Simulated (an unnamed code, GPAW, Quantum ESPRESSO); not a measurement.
# Photoemission of the MXene Zr3N2 with S ends, part 3 of 8

What would XPS and angle-resolved spectra of the MXene Zr3N2 with S ends look like?

unnamed code, Quantum ESPRESSO 7.5 and GPAW 26.7.0; DFT, PBE, plane-wave PAW, default files, scalar-relativistic (the session's first sound run).

So far, work function, upper face (eV): step 2 (relaxing the atoms) 5.70.

## 3. Bands by layer (continued)

Maxima picked by a test of local sharpness, so broad peaks and shoulders can be missing; peaks within 0.45 eV of a curve's cut are left out. Valence peaks, by row:

```
photon energy (eV)  binding energy (eV)  height (% of the maximum within 13 eV)  main shell  its share (%)
              21.2                 4.45                                     100        N 2p          50.21
              21.2                 2.95                                   51.35       Zr 4d           54.6
              21.2                    2                                   52.39       Zr 4d          44.59
              21.2                 0.65                                   29.02       Zr 4d          77.77
              21.2                  0.1                                    29.8       Zr 4d          84.84
               150                27.45                                   59.09       Zr 4p          95.79
               150                 14.7                                   46.62        N 2s          86.54
               150                12.15                                   46.04        S 3s          83.86
               150                 4.05                                   95.79        S 3p          48.16
               150                 2.05                                     100        S 3p          80.74
               150                 0.65                                   23.89        S 3p          46.22
               150                  0.1                                   19.83       Zr 4d          51.97
              1487                27.45                                   559.5       Zr 4p          99.53
              1487                 14.7                                   58.81        N 2s          66.52
              1487                12.15                                     100        S 3s          85.21
              1487                 4.05                                   75.78       Zr 4d          59.27
              1487                  2.9                                   68.54        S 3p          43.87
              1487                    2                                   73.99        S 3p          53.81
              1487                 0.65                                   32.91       Zr 4d          75.86
              1487                  0.1                                   33.45       Zr 4d           83.5
              5415                27.45                                   573.7       Zr 4p          99.68
              5415                 14.7                                   39.29        N 2s          58.03
              5415                12.15                                     100        S 3s          89.52
              5415                 4.05                                   25.28       Zr 4d          48.46
              5415                  2.1                                   27.75        S 3p          41.55
              5415                 0.65                                    10.8       Zr 4d          63.25
              5415                  0.1                                   10.82       Zr 4d          70.59
```

From the Fermi level. The planar mean, electrostatic potential by z:

```
z (Å)  planar mean, electrostatic potential (eV)
    0                                       5.70
    1                                       5.70
    2                                       5.70
    3                                       5.70
    4                                       5.70
    5                                       5.67
    6                                       4.85
    7                                      -5.16
    8                                      -5.78
    9                                      -15.9
   10                                      -8.35
   11                                      -12.8
   12                                      -9.25
   13                                      -7.93
   14                                      -16.6
   15                                      -5.82
   16                                      -3.19
   17                                       5.25
   18                                       5.69
   19                                       5.70
   20                                       5.70
   21                                       5.70
   22                                       5.70
```

Shapes are the site's partial DOS without matrix elements, which overweights lines from ligand s bands. The intensity by emission energy less the core level's binding energy, zero at the Fermi level; read off at these points; 7 of 10 lines; values in % of the unpolarised maximum:

```
emission energy less the core level's binding energy (eV)  S K-beta  S K-beta, E along x  S K-beta, E along y  S K-beta, E along z  S L2,3  Zr L-beta2    N K
                                                    -29.0     0.440                0.401                0.401                0.519   0.341        1.41  0.574
                                                    -28.0     0.770                0.707                0.707                0.898   0.622        1.88   1.16
                                                    -27.0     0.814                0.780                0.780                0.882   0.634        1.87   1.07
                                                    -26.0     0.490                0.477                0.477                0.515   0.389        1.48  0.513
                                                    -25.0     0.299                0.291                0.291                0.315   0.302        1.22  0.270
                                                    -24.0     0.221                0.215                0.215                0.232   0.293        1.13  0.176
                                                    -23.0     0.189                0.184                0.184                0.198   0.318        1.15  0.136
                                                    -22.0     0.178                0.175                0.175                0.186   0.368        1.27  0.118
                                                    -21.0     0.180                0.177                0.177                0.186   0.443        1.46  0.111
                                                    -20.0     0.189                0.186                0.186                0.195   0.555        1.78  0.111
                                                    -19.0     0.206                0.203                0.203                0.212   0.724        2.29  0.117
                                                    -18.0     0.230                0.226                0.226                0.237   0.991        3.18  0.128
                                                    -17.0     0.265                0.260                0.260                0.274    1.45        4.92  0.145
                                                    -16.0     0.317                0.307                0.307                0.335    2.34        8.65  0.174
                                                    -15.0     0.401                0.383                0.383                0.436    4.43        14.2  0.225
                                                    -14.0     0.515                0.502                0.502                0.540    10.0        13.8  0.258
                                                    -13.0     0.820                0.814                0.814                0.831    40.6        12.7  0.337
                                                    -12.0      1.17                 1.10                 1.10                 1.31    97.1        13.4  0.443
                                                    -11.0     0.945                0.912                0.912                 1.01    22.1        10.2  0.530
                                                    -10.0      1.05                 1.04                 1.04                 1.06    6.82        8.71  0.755
                                                     -9.0      1.41                 1.41                 1.41                 1.39    3.26        10.2   1.21
                                                     -8.0      2.14                 2.16                 2.16                 2.09    1.96        15.4   2.35
                                                     -7.0      4.02                 4.07                 4.07                 3.90    1.58        29.3   7.96
                                                     -6.0      9.51                 9.65                 9.65                 9.23    2.54        57.3   35.4
                                                     -5.0      23.5                 25.4                 25.4                 19.9    3.74        91.2   85.1
                                                     -4.0      60.4                 68.1                 68.1                 45.0    2.33        96.9   62.6
                                                     -3.0      80.1                 64.5                 64.5                  111    5.34        80.8   13.3
                                                     -2.6      92.3                 76.1                 76.1                  125    6.64        76.2   14.1
                                                     -2.1      99.5                 98.5                 98.5                  101    5.81        71.5   13.8
                                                     -2.0      97.7                  100                  100                 92.3    5.08        70.7   12.9
                                                     -1.0      34.1                 35.2                 35.2                 31.8   0.861        59.2   6.24
                                                      0.0      10.8                 10.0                 10.0                 11.7   0.483        39.6   3.93
                                                      1.0      3.79                 3.70                 3.70                 3.90   0.239        16.7  0.669
```

Sums over each group's atoms; left-over states aren't shared out by site. Site centres, by row:

```
       group  element  shell  occupied states  centre of occupied part (eV)  centre up to the window's top (eV)
     layer 1        S     3s            1.743                        -11.64                              -11.58
     layer 1        S     3p            4.446                        -3.113                              -2.835
     layer 2       Zr     5s           0.4964                        -10.17                              -9.726
     layer 2       Zr     4p            5.818                        -27.39                              -27.39
     layer 2       Zr     4d            2.843                        -4.931                              -2.589
     layer 3        N     2s            1.542                        -14.59                              -14.44
     layer 3        N     2p            4.162                        -5.011                                -4.5
 inner group       Zr     5s            0.443                        -11.08                              -10.53
 inner group       Zr     4p            5.815                        -27.63                              -27.63
 inner group       Zr     4d            2.851                        -5.024                              -2.727
 inner group        N     2s            1.542                        -14.59                              -14.44
 inner group        N     2p            4.162                        -5.011                                -4.5
other layers       Zr     5s           0.4964                        -10.17                              -9.726
other layers       Zr     4p            5.818                        -27.39                              -27.39
other layers       Zr     4d            2.843                        -4.931                              -2.589
other layers        S     3s            1.743                        -11.64                              -11.58
other layers        S     3p            4.446                        -3.113                              -2.835
```

Shapes are the site's partial DOS without matrix elements, which overweights lines from ligand s bands. Emission peaks, by row:

```
               line  energy (eV)  height (%)
           S K-beta        -2.15         100
S K-beta, E along x        -3.85       69.97
S K-beta, E along x        -1.95       100.9
S K-beta, E along y        -3.85       69.97
S K-beta, E along y        -1.95       100.9
S K-beta, E along z         -2.6       124.9
             S L2,3        -12.1         100
             S L2,3         -2.4       6.821
         Zr L-beta2        -14.6       14.98
         Zr L-beta2         -4.4         100
                N K        -4.55         100
                N K        -2.35          15
                N K         -0.7       6.505
     N K, E along x         -4.8       94.09
     N K, E along x         -0.7       7.935
     N K, E along y         -4.8       94.09
     N K, E along y         -0.7       7.935
     N K, E along z         -4.5       118.1
     N K, E along z        -2.35       21.29
```

Recipe: projected DOS times atomic cross section and asymmetry factor (unpolarised light, 90° from the beam), occupied states only, Fermi edge at 300 K, a Lorentzian width of 0.1 eV growing by 0.08 eV per eV of binding energy, and a resolution of 0.1 eV. Each atom is damped by exp[−depth/(λ cos θ)], θ = 45° from the normal, λ from the universal curve. Curves are cut 10 eV under the photon energy, above any shell that the free atom's threshold puts out of reach, or at the lower edge of the window: 10.9 eV at 21.2 eV, 29.9 eV at 150 eV, 29.9 eV at 1486.7 eV and 29.9 eV at 5414.7 eV. A star in tables and legends marks shells that hold the states left over by the projection (0.5 % of the filled ones), a stand-in for orbitals that the files don't project on. Matrix elements of the solid and inelastic losses aren't modelled, nor non-dipole terms, which matter above 3 keV.

Share of each shell in the spectrum's area (%), by photon energy:

```
shell  21.2 eV  150 eV  1486.7 eV  5414.7 eV
 S 3s      0.0    11.0        7.7        8.8
 S 3p     16.6    27.9        4.4        1.4
Zr 4p      0.0    23.6       73.8       82.9
Zr 4d     49.8    10.9        9.1        2.7
 N 2s      0.0    12.4        3.8        2.4
 N 2p     33.4    13.8        0.4        0.1
```

Cross sections used, in Mb an electron:

```
shell  21.2 eV  150 eV  1486.7 eV  5414.7 eV
 S 3s        -   0.067     9.8e-4     4.3e-5
 S 3p      1.1   0.071     2.5e-4     3.5e-6
Zr 4p        -   0.056     0.0024     1.1e-4
Zr 4d      5.5   0.047     5.6e-4     6.9e-6
 N 2s        -    0.12     5.8e-4     1.4e-5
 N 2p      3.1   0.053     2.8e-5     1.8e-7
```

Regions along c: top from 13.3 to 19.6 Å, middle from 9.5 to 13.3 Å.

States with weight above 0.08 nearest the zero at K of the zone, within the window kept, -6.7 to 2.6 eV (levels that the program groups as degenerate share a row):

```
E (eV)  weight, total  weight, top  weight, middle
 -4.55           1.00         0.10            0.81
 -4.49           2.00         0.43            1.15
 -4.10           2.00         0.81            0.37
 -3.01           2.00         0.89            0.21
 -2.81           1.00         0.48            0.04
 -2.77           1.00         0.49            0.02
  0.84           1.00         0.16            0.68
  0.89           2.00         0.34            1.32
  2.02           1.00         0.37            0.27
  2.53           2.00         0.80            0.41
```

States with weight above 0.08 nearest the zero at Γ of the zone, within the window kept, -6.7 to 2.6 eV (levels that the program groups as degenerate share a row):

```
E (eV)  weight, total  weight, top  weight, middle
 -4.05           2.00         0.34            1.32
 -3.05           1.00         0.40            0.20
 -2.09           1.00         0.31            0.37
 -1.42           2.00         0.86            0.29
 -0.89           2.00         0.80            0.41
 -0.07           2.00         0.35            1.29
  0.43           1.00         0.14            0.72
  1.09           1.00         0.27            0.46
  1.20           2.00         0.80            0.39
  1.99           1.00         0.30            0.39
```

States with weight above 0.08 nearest the zero at M of the zone, within the window kept, -6.7 to 2.6 eV (levels that the program groups as degenerate share a row):

```
E (eV)  weight, total  weight, top  weight, middle
 -4.19           1.00         0.42            0.16
 -4.07           1.00         0.12            0.76
 -3.73           1.00         0.39            0.22
 -3.20           1.00         0.35            0.29
 -2.32           1.00         0.38            0.24
 -1.86           1.00         0.46            0.08
 -1.71           1.00         0.43            0.14
 -1.69           1.00         0.32            0.35
 -0.01           1.00         0.33            0.34
  2.16           1.00         0.25            0.50
```

The largest force component on a free atom is 0.012 eV/Å, so the atoms are at rest for these settings too. At the Fermi level the DOS is 2.30 states/eV a cell, and on the broadened curves Zr 4d holds 72 % of the total there.

Wall times in the study that this comes from, which may hold more runs than are used here (PBE, Zr3S2N2, 7 atoms), on shared hosts:

| program | run | k-mesh | cutoff | hardware | wall time |
| --- | --- | --- | --- | --- | --- |
| unnamed code | cell relaxation | 12×12×1 | 420 eV | 8 threads of Arm Neoverse V1 | 12 s |
| unnamed code | SCF, states at listed k-points, fields at the nuclei and DOS | 12×12×1 | 420 eV | 8 threads of Arm Neoverse V1 | 5.2 s |
| unnamed code | SCF and DOS (altered settings) | 12×12×1 | 420 eV | 8 threads of Arm Neoverse V1 | 7 s |

Each time is that of one step. Some steps read the files of earlier runs, which need not all be listed here.

(Part 3 of 8 ends here.)

[Logs are printed without paths, hosts, clocks, repeated set-up lines and the standing remarks that a program may print on its own settings, such as how far it seeks lower states.]

[Hosts, paths, dates, database ids (printed as entryN), source tags and the programs' standing remarks are cut or masked in the printed files.]

[Maps of the electrostatic potential energy from the unnamed code leave out the sawtooth potential of an applied field or a dipole correction, so their vacuum need not be flat; work functions include it.]
